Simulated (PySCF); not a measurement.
SnHF₂Br, SMILES [F][SnH]([F])[Br].

Geometry optimised at B3LYP-D3(BJ)/def2-SVP. The structure was generated by enumeration; whether it is a known compound was not checked. The def2 effective core potentials stand for the cores of Sn; spin–orbit coupling is left out.

Calculation: r2SCAN/def2-TZVP (PySCF).

Symmetry labels are those of the subgroup Cs that the program uses (full group Cs).

Question: List the valence orbital energies around the gap with their symmetry. (An estimate is asked for; the answer gives what the named calculation found.)

Answer: 
```tsv
orbital	symmetry	energy (eV)
HOMO−7	A'	-10.99
HOMO−6	A'	-10.68
HOMO−5	A"	-9.88
HOMO−4	A'	-9.84
HOMO−3	A"	-9.78
HOMO−2	A'	-9.31
HOMO−1	A"	-8.31
HOMO	A'	-8.27
LUMO	A'	-3.35
LUMO+1	A"	-1.27
LUMO+2	A'	-0.97
LUMO+3	A'	0.93
```
